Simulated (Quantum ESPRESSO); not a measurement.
Field gradients of ScTl(MoO4)2 from the PAW reconstruction of the field gradient on a scalar-relativistic PBE ground state (a modified build of Quantum ESPRESSO, JTH datasets), 22.5 Ha, k-mesh 5×5×3 through Γ:

```xyz
12
Lattice="5.8003 0.0000 0.0000 -2.9001 5.0232 0.0000 0.0000 0.0000 7.3354" Properties=species:S:1:pos:R:3 pbc="T T T"
Sc     0.0000     0.0000     0.0000
Tl     0.0000     0.0000     3.6677
Mo     2.9001     1.6744     1.8277
Mo     0.0000     3.3488     5.5077
O      4.3575     0.8330     1.2568
O     -1.4573     4.1902     6.0785
O      2.9001     3.3572     1.2568
O      0.0000     1.6660     6.0785
O      1.4428     0.8330     1.2568
O      1.4573     4.1902     6.0785
O      0.0000     3.3488     3.7926
O      2.9001     1.6744     3.5428
```
Geometry: a computed entry of the Materials Project; it was not checked against measured cells. It is ScTl(MoO4)2 in P-3m1; whether this form has been observed was not checked. Stability against distortions was not tested. Forces on the atoms reach 0.76 eV/Å at this level. The run has no spin polarisation.

Vzz is the sum of three terms, each taken along its main axis: the smooth valence density, the ions (nucleus and frozen core) with the augmentation charges of all other spheres, and the all-electron minus smooth density in the atom's own sphere. The split hangs on the datasets.  Cores are frozen. Against all-electron runs on small test molecules, this scheme's |Vzz| missed by −11 % on Sc, +6 % on Mo, −2 to +6 % on O. Tl had no test against all-electron runs. Spin–orbit coupling is left out, a limit on Tl.

| site | smooth valence density | ions and other spheres | own sphere | Vzz (a.u.) |
|---|---|---|---|---|
| Sc (atom 1) | -0.032 | 0.032 | … | … |
| Tl (atom 2) | -0.128 | 0.125 | … | … |
| Mo (atoms 3, 4) | -0.016 | 0.009 | … | … |
| O1 (atoms 5, 6, 7, 8, 9, 10) | -0.676 | 0.769 | … | … |

Q: Complete the blanks.

A: 
- Sc (atom 1), own sphere: -0.113
- Sc (atom 1), Vzz (a.u.): -0.113
- Tl (atom 2), own sphere: -1.053
- Tl (atom 2), Vzz (a.u.): -1.057
- Mo (atoms 3, 4), own sphere: 0.201
- Mo (atoms 3, 4), Vzz (a.u.): 0.194
- O1 (atoms 5, 6, 7, 8, 9, 10), own sphere: 0.149
- O1 (atoms 5, 6, 7, 8, 9, 10), Vzz (a.u.): 0.242
